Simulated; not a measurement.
A relaxation of the atoms of Li₂Se (I4mm, 3 atoms in the cell) with the program.

Computed with LDA (PW92), default PAW files made with PBE (plane waves).

The change in words: one atom moved by 0.15 angstrom; relax: default → atoms; relax.f_tol: default → 0.1 eV/Å. Reference geometry:
```xyz
3
Lattice="0.0000 2.9850 2.9850 2.9850 0.0000 2.9850 2.9850 2.9850 0.0000" Properties=species:S:1:pos:R:3 pbc="T T T"
Li     1.4925     1.4925     1.4925
Li     4.4775     4.4775     4.4775
Se     0.0000     0.0000     0.0000
```

Reference input (self-consistent single point, DFT, LDA (PW92), plane waves, default PAW files made with PBE): basis.ecutwfc = 30.9 Ry; kpoints.mp_grid.grid = 7 7 7; hamiltonian.xc = lda; hamiltonian.pseudopotentials = {kind: paw} (the program's default PAW files); scf.occupations.method = fermi_dirac; scf.occupations.width = 0.0007 Ry. This run's input differs from it in these lines:

Input for the program:
```diff
@@ -8,3 +8,3 @@
     - { symbol: Li, position: [0.75000000, 0.75000000, 0.75000000] }
-    - { symbol: Se, position: [0.00000000, 0.00000000, 0.00000000] }
+    - { symbol: Se, position: [0.02512600, 0.02512600, -0.02512600] }
 basis:
@@ -18,2 +18,4 @@
   occupations: { method: fermi_dirac, width: 0.0007 Ry }
+relax:
+  f_tol: 0.1
 output:
```

Log, with long lists cut:

```
   [... SCF lines of the steps left out ...]
relax step   1: F+E_penalty+E_count = -5790.40780332 eV  Δ(F+E_penalty+E_count) = +0.000e0 eV  max|allowed force component| = 4.726e-1 eV/Å  Δτ_max = 0.0000 Å  (6 SCF iters, dr2 threshold 1.00e-4 eV, accepted)
relax step   2: F+E_penalty+E_count = -5790.43973402 eV  Δ(F+E_penalty+E_count) = -3.193e-2 eV  max|allowed force component| = 1.510e-1 eV/Å  Δτ_max = 0.0681 Å  (4 SCF iters, dr2 threshold 1.40e-5 eV, accepted)
relax step   3: F+E_penalty+E_count = -5790.44335063 eV  Δ(F+E_penalty+E_count) = -3.617e-3 eV  max|allowed force component| = 2.745e-3 eV/Å  Δτ_max = 0.0313 Å  (5 SCF iters, accepted)
the relaxation is at rest under the 8 symmetry operations that the run kept from its start: a minimum is not shown …
Stability not checked: this state was not tested for a lower state beside it, because too few of the mixer's solves of this state at the end of the SCF gave a …
Free energy (F): -5790.443351 eV
Internal energy: -5790.443351 eV  (E = F + TS)
E sigma→0 (E₀):  -5790.443351 eV
Fermi energy:    4.779025 eV
--- Forces (eV/Å), atoms counted from 1 ---
  atom   1  Li     0.00000000     0.00000000     0.00136893
  atom   2  Li     0.00000000     0.00000000     0.00136893
   [... lines left out ...]
  F+E_penalty+E_count = -5790.44335063 eV   max|allowed force component| = 2.745e-3 eV/Å
  atoms:
    - { symbol: Li, position: [0.25832672269326856, 0.25832672269326856, 0.24167327730673138] }
    - { symbol: Li, position: [0.7583267226932686, 0.7583267226932686, 0.7416732773067312] }
    - { symbol: Se, position: [0.008472554613462835, 0.008472554613462835, -0.008472554613462835] }
```

The run converged.  The full log also holds: “iter 5 did not close the SCF: its close was put off for the readings that it lacked (scf_convergence_deferred on its scf_iter line)”.

Summary of the result:
- Free energy E − TS (on the zero of these files): -5790.4434 eV
- Top of the valence band (on the code's own zero): 3.31 eV
- Gap on the k-point mesh: 2.94 eV
- Pressure: -2.09 GPa
- Largest force (vector length): 0.003 eV/Å
- Relaxation steps: 3

The starting cell has typed, rounded lattice constants, without a prior relaxation at this level. Its lattice was rescaled by up to half a per cent. For this run, on top of that: one atom moved by 0.15 angstrom. The relaxation keeps the symmetry of its start, so its end need not be a minimum. The program's pressure includes its estimate of the finite-basis (Pulay) stress.
